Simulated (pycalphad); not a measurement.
An equivalent pycalphad script:

```python
from pycalphad import Database, equilibrium, calculate, variables as v
import numpy as np
db = Database('COST507.tdb')
comps = ['CU', 'AL', 'VA']
phases = ['ALCU_DELTA', 'ALCU_EPSILON', 'ALCU_ETA', 'ALCU_PRIME', 'ALCU_THETA', 'ALCU_ZETA', 'BCC_A2', 'FCC_A1', 'GAMMA_D83', 'GAMMA_H', 'LIQUID']
eq = equilibrium(db, comps, phases, {v.X('AL'): 0.5115, v.T: np.arange(2050, 499, -40), v.P: 101325, v.N: 1}, output=['HM', 'SM'])
```

Source of the numbers: pycalphad with the COST 507 light-alloy database (1999); pressure 1 atm. These are 1990s assessments: newer ones move some temperatures and phases. Phase fractions are per mole of atoms.

Results at three of the temperatures:

```
T = 1010.00 K, P = 101325 Pa, N = 1 mol of atoms
G = -64087 J/mol, H = 9067 J/mol, S = 72.43 J/(mol K)  (SER reference)
chemical potentials (J/mol): Cu -75975, Al -52734
phase             fraction      x(Cu)      x(Al)
ALCU_EPSILON        0.5029     0.5552     0.4448
LIQUID              0.4971     0.4210     0.5790
```

```
T = 930.00 K, P = 101325 Pa, N = 1 mol of atoms
G = -58500 J/mol, H = 4207 J/mol, S = 67.43 J/(mol K)  (SER reference)
chemical potentials (J/mol): Cu -73665, Al -44016
phase             fraction      x(Cu)      x(Al)
ALCU_EPSILON        0.6849     0.5445     0.4555
LIQUID              0.3151     0.3667     0.6333
```

```
T = 650.00 K, P = 101325 Pa, N = 1 mol of atoms
G = -42813 J/mol, H = -10694 J/mol, S = 49.41 J/(mol K)  (SER reference)
chemical potentials (J/mol): Cu -59503, Al -26874
phase             fraction      x(Cu)      x(Al)
ALCU_ETA            0.9275     0.5007     0.4993
ALCU_THETA          0.0725     0.3329     0.6671
```

Changes of the phase set, refined by bisection:

```json
[
 {"T (K)": "1094.6", "phases above": "liquid", "phases below": "ALCU_EPSILON + liquid"},
 {"T (K)": "898.1", "phases above": "ALCU_EPSILON + liquid", "phases below": "ALCU_ETA + liquid"},
 {"T (K)": "869.0", "phases above": "ALCU_ETA + liquid", "phases below": "ALCU_ETA + ALCU_THETA"}
]
```

Database names, with the compositions (at.%) that they take in these runs: ALCU_EPSILON: Cu 54-57 Al 43-46; ALCU_ETA: Cu 50 Al 49; ALCU_THETA: Al 67 Cu 33.
